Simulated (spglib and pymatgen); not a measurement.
Space group Amm2 (No. 38); a = 8.059 Å, b = 5.110 Å, c = 8.846 Å, α = β = γ = 90.00°

```tsv
atom	site	symmetry	x	y	z
Zr	4c	.m.	0.3220	0.0000	0.6641
Zr	4c	.m.	0.1967	0.0000	0.3331
V	4d	m..	0.0000	0.2517	0.0891
V	4c	.m.	0.2622	0.0000	0.9965
Co	2b	mm2	0.5000	0.5000	0.6720
Co	4e	m..	0.5000	0.2461	0.4144
Co	2a	mm2	0.0000	0.0000	0.8337
```

Task: Describe the stacking of atomic layers parallel to (011) and the surface mesh of an ideal cut.

Result: Surface mesh 5.108 Å × 8.059 Å, angle 90.0°, area 41.17 Å². The stacking repeats (up to a lateral shift) every 4.425 Å. Layers (atoms within 0.1 Å grouped), per mesh:

```csv
layer,height (Å),atoms,gap to next (Å)
1,0.01,Co Zr2,0.76
2,0.77,Co V,0.71
3,1.49,V2,0.77
4,2.25,Co2,0.73
5,2.99,Zr2 V,1.45
```

Structure: Materials Project mp-1215194, relaxed with DFT. Analysis: spglib and pymatgen, 0.01 Å.
